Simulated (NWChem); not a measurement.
|  | SMILES | formula | geometry optimised at |
|---|---|---|---|
| A | N[Si@H]1C=NC=N1 | C2H5N3Si | B3LYP/6-31G* (spherical d) |
| B | N#C/C=N/[SiH2]N | C2H5N3Si | B3LYP/6-31G* (spherical d) |
| C | C1=N[SiH](N)N=C1 | C2H5N3Si | B3LYP/6-31G* (spherical d) |
| D | N#CC[Si@@H](O)Cl | C2H4ClNOSi | B3LYP/6-31G* (spherical d) |

Task: Rank by dipole moment, lowest first, as NWChem gives it at PBE/def2-TZVP. Flexible species stand in one conformer each, which need not be the lowest.

Result: C (1.28 D), A (2.34 D), D (3.30 D), B (3.81 D)
